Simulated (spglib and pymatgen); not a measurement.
Simulated powder pattern, Cu Kα, λ = 1.54184 Å (kinematic, ideal powder, no thermal factors, no anomalous dispersion; the 14 strongest lines at most, above 1 %, up to 2θ = 90°):

| 2θ (°) | I/Imax (%) |
|---|---|
| 28.26 | 89 |
| 29.30 | 93 |
| 30.05 | 96 |
| 31.10 | 62 |
| 31.66 | 95 |
| 32.51 | 100 |
| 41.04 | 20 |
| 42.39 | 52 |
| 47.45 | 61 |
| 51.29 | 32 |
| 53.82 | 39 |
| 55.56 | 37 |
| 60.17 | 25 |
| 60.59 | 27 |

Problem. Pick the candidate that matches the pattern.
A) GdDy, P-6m2 (No. 187), a = b = 3.6102 Å, c = 5.8919 Å, α = β = 90.00°, γ = 120.00°
B) Gd2O3, C2/m (No. 12), a = 14.1369 Å, b = 3.5627 Å, c = 8.7616 Å, α = γ = 90.00°, β = 100.06°
C) Gd2O3, P-3m1 (No. 164), a = b = 3.7285 Å, c = 5.8941 Å, α = β = 90.00°, γ = 120.00°
D) WO3, Pm-3m (No. 221), a = b = c = 3.8062 Å, α = β = γ = 90.00°

Solution. B, Gd2O3, C2/m (No. 12), a = 14.1369 Å, b = 3.5627 Å, c = 8.7616 Å, α = γ = 90.00°, β = 100.06°

Other candidates: WO3, DFT-relaxed, Materials Project mp-19390; Gd2O3, DFT-relaxed, Materials Project mp-20470; GdDy, DFT-relaxed, Materials Project mp-1224750.

The structure is the DFT-relaxed one (GGA, GGA+U or r2SCAN) of Materials Project entry mp-643084. Worked out with spglib and pymatgen to 0.01 Å.
